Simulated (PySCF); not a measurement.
Gas-phase reaction: 3 H + 2 PO = PO₂ + PH₃

Energies from PySCF, thermal terms from the rigid-rotor harmonic-oscillator model, ideal gas at 1 bar. Table values come from the NASA 1993 polynomials. After a fit of one offset per element over all species, the range-separated, M06-2X, PBE0/def2-QZVP and CCSD(T)/def2-TZVPP enthalpies, where run, lie to one side of the table for PO₂ (+39 kJ/mol): a fault of the table's entry, another state or a shared error of the levels is possible; this was not checked at source. † marks an energy on the PBE0/def2-TZVP geometry and frequencies; other levels use their own. MP2 and CCSD(T) freeze the core. Open shells (unrestricted): H (multiplicity 2), PO (multiplicity 2, electronic degeneracy 4), PO₂ (multiplicity 2); the rest are closed-shell singlets. Spin-orbit splitting is ignored; it lowers the true energy and changes the entropy of PO. MP2 isn't extrapolated to the basis-set limit; its ΔH°(298 K) is -794.6 kJ in def2-SVP and -847.1 kJ in def2-TZVPP. CCSD(T) isn't extrapolated to the basis-set limit; its ΔH°(298 K) is -819.7 kJ in def2-SVP and -868.1 kJ in def2-TZVPP. The harmonic model lacks anharmonicity and excited electronic states, which grow with temperature; levels with a mode under 35 cm⁻¹ are left out. The table's entry may be an old estimate for PO, PO₂ (not checked at source).

| level | ΔH°(298 K), kJ | minus table | ΔG°(1600 K), kJ |
|---|---|---|---|
| table | -903.9 | - | -340.4 |
| BLYP/def2-TZVP† | -858.7 | 45.2 | -293.8 |
| CCSD(T)/def2-SVP† | -819.7 | 84.2 | -254.8 |
| HF/def2-TZVP† | -671.0 | 232.9 | -106.1 |
| M06-2X/def2-TZVP† | -872.0 | 31.9 | -307.1 |
| MP2/def2-SVP† | -794.6 | 109.3 | -229.7 |
| MP2/def2-TZVPP† | -847.1 | 56.8 | -282.3 |
| PBE/def2-TZVP† | -871.5 | 32.4 | -306.6 |
| PBE0/def2-SVP† | -863.0 | 40.9 | -298.2 |
| PBE0/def2-TZVP | -874.7 | 29.2 | -309.8 |
| LDA/def2-TZVP† | -987.1 | -83.2 | -422.2 |
| ωB97X-V/def2-TZVP† | -882.9 | 21.0 | -317.9 |
